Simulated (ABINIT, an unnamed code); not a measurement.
An unnamed-code input for a self-consistent single point of NbRu (P1, 2 atoms in the cell) (DFT, LDA (PW92), plane waves, PAW files made with PBE):

Input for the unnamed code:
```yaml
# NbRu
crystal:
  lattice:
    - [3.18649000, 0.00000000, 0.00000000]
    - [0.00000000, 3.18649000, 0.00000000]
    - [0.00000000, 0.00000000, 3.18649000]
  atoms:
    - { symbol: Nb, position: [-0.01191100, 0.01268100, 0.00950900] }
    - { symbol: Ru, position: [0.51191100, 0.48731900, 0.49049100] }
basis:
  ecutwfc: 420.0
kpoints:
  mp_grid: { grid: [8, 8, 8] }
hamiltonian:
  xc: lda
  pseudopotentials: { paw: { folder: ./paw }, kind: paw }
scf:
  occupations: { method: gaussian, width: 0.136 }
output:
  forces: true
  eigenvalues: true
  stress: true
```

Question: Translate this input to ABINIT.

Answer: One input that does it (others would too):

```
# NbRu, PseudoDojo nc-sr-04 LDA standard
pp_dirpath "./"
pseudos "Nb.upf, Ru.upf"
acell 3*1.0 Angstrom
rprim
         3.1864900000    0.0000000000    0.0000000000
         0.0000000000    3.1864900000    0.0000000000
         0.0000000000    0.0000000000    3.1864900000
natom 2
ntypat 2
znucl 41 44
typat 1 2
xred
         0.9880890000    0.0126810000    0.0095090000
         0.5119110000    0.4873190000    0.4904910000
ecut 1197 eV
ixc 7
occopt 7
tsmear 0.136 eV
nband 21
kptopt 1
ngkpt 8 8 8
nshiftk 1
shiftk 0 0 0
nstep 100
tolvrs 1.0e-11
prtwf 0
prtden 0
enunit 1
```

Basis, cutoffs, solver keys and any potentials are the target program's own. This input uses DFT, LDA (PW92), plane waves, norm-conserving pseudopotentials (PseudoDojo nc-sr-04 LDA standard). LDA parametrisations can differ slightly between programs.

The starting cell comes from a database of computed structures (which also holds hypothetical and non-ambient phases and stackings), without a prior relaxation at this level. Its atoms were displaced at random from the sites of space group no. 221.
